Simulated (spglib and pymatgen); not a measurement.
Space group Pnma (No. 62); a = 7.307 Å, b = 4.454 Å, c = 8.679 Å, α = 90.00°, β = 90.00°, γ = 90.00°

```csv
atom,site,symmetry,x,y,z
La,4c,.m.,0.0120,0.7500,0.3112
Ni,4c,.m.,0.2184,0.2500,0.0963
Sn,4c,.m.,0.3446,0.2500,0.4339
H,4c,.m.,0.4371,0.2500,0.0809
```

List all atoms of the conventional cell.

16 atoms, in fractional coordinates:

| atom | x | y | z |
|---|---|---|---|
| La | 0.0120 | 0.7500 | 0.3112 |
| La | 0.4880 | 0.2500 | 0.8112 |
| La | 0.5120 | 0.7500 | 0.1888 |
| La | 0.9880 | 0.2500 | 0.6888 |
| Ni | 0.2184 | 0.2500 | 0.0963 |
| Ni | 0.2816 | 0.7500 | 0.5963 |
| Ni | 0.7184 | 0.2500 | 0.4037 |
| Ni | 0.7816 | 0.7500 | 0.9037 |
| Sn | 0.1554 | 0.7500 | 0.9339 |
| Sn | 0.3446 | 0.2500 | 0.4339 |
| Sn | 0.6554 | 0.7500 | 0.5661 |
| Sn | 0.8446 | 0.2500 | 0.0661 |
| H | 0.0629 | 0.7500 | 0.5809 |
| H | 0.4371 | 0.2500 | 0.0809 |
| H | 0.5629 | 0.7500 | 0.9191 |
| H | 0.9371 | 0.2500 | 0.4191 |

Coordinates from mp-510577 of the Materials Project (computed, not measured). Analysis: spglib and pymatgen, 0.01 Å.
